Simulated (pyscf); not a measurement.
PySCF, gas phase, ωB97X-D3(BJ)/def2-SVP geometries. Correlated levels are frozen-core, on RHF or UHF. ΔMP2 is the change of the MP2 total energy from the triple- to the quadruple-zeta basis.

### Question
Estimate the classical barrier height and the reaction energy of `[NH2][SiH2][OH]` + `[ClH]` → `[OH][SiH2][Cl]` + `[NH3]` at CCSD(T)/def2-TZVPP + ΔMP2(QZVPP). The step runs on the singlet surface, breaks N–Si, Cl–H and forms Cl–Si, H–N; take the separated reactants as zero.

### Answer
ΔE‡ = 0.12 eV, ΔE = -0.45 eV. Zero-point energy shifts the barrier by +0.11 eV. It is a four-centre exchange, with an imaginary mode of 177i cm⁻¹. On the reactant side the descent ends in a complex, 0.28 eV under the separated species and 0.28 eV under the saddle at ωB97X-D3(BJ)/def2-TZVP. On the product side the descent ends in an adduct with a N–Si contact (not fully relaxed), 0.20 eV under the separated species and 0.72 eV under the saddle at ωB97X-D3(BJ)/def2-TZVP. What is counted as broken (N–Si) persists as a longer contact in the product adduct; parting that adduct is a step of its own. At ωB97X-D3(BJ) the barrier from the zero used here is 0.00 eV. This is the saddle that the search found; another between the same sides may lie lower. The CCSD(T) − MP2 part came from the unnamed code, without density fitting, on the same reference.
